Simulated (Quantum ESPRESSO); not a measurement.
Rb₂YTlCl₆, space group Fm-3m (No. 225):

```yaml
crystal:
  lattice:
    - [0.00000, 5.71835, 5.71835]
    - [5.71835, 0.00000, 5.71835]
    - [5.71835, 5.71835, 0.00000]
  atoms:
    - { symbol: Rb, position: [0.75000, 0.75000, 0.75000] }
    - { symbol: Rb, position: [0.25000, 0.25000, 0.25000] }
    - { symbol: Y, position: [0.00000, 0.00000, 0.00000] }
    - { symbol: Tl, position: [0.50000, 0.50000, 0.50000] }
    - { symbol: Cl, position: [0.76916, 0.23084, 0.23084] }
    - { symbol: Cl, position: [0.23084, 0.76916, 0.76916] }
    - { symbol: Cl, position: [0.23084, 0.76916, 0.23084] }
    - { symbol: Cl, position: [0.76916, 0.23084, 0.76916] }
    - { symbol: Cl, position: [0.23084, 0.23084, 0.76916] }
    - { symbol: Cl, position: [0.76916, 0.76916, 0.23084] }
```
The geometry is a computed Materials Project entry, not a measured one. It is Rb2YTlCl6 in Fm-3m; whether this form has been observed was not checked. Stability against distortions was not tested. The run has no spin polarisation.

| site | Wyckoff letter | site symmetry |
|---|---|---|
| Rb | c | -43m |
| Y | a | m-3m |
| Tl | b | m-3m |
| Cl | e | 4mm |

Cores are frozen. Against all-electron runs on small test molecules, this scheme's |Vzz| missed by −3 to −9 % on Cl.

Task: Where does symmetry force the field gradient to vanish or to be axial, and what does PBE PAW (JTH datasets; density from pw.x of a modified build of Quantum ESPRESSO, gradients reconstructed from it by a script) give?

Result: 
```tsv
site	by symmetry	Vzz (a.u.)	η_Q
Rb	vanishes (cubic site)	0	–
Y	vanishes (cubic site)	0	–
Tl	vanishes (cubic site)	0	–
Cl	axial, η = 0 (an axis of order 3 or more)	0.426	0.00
```
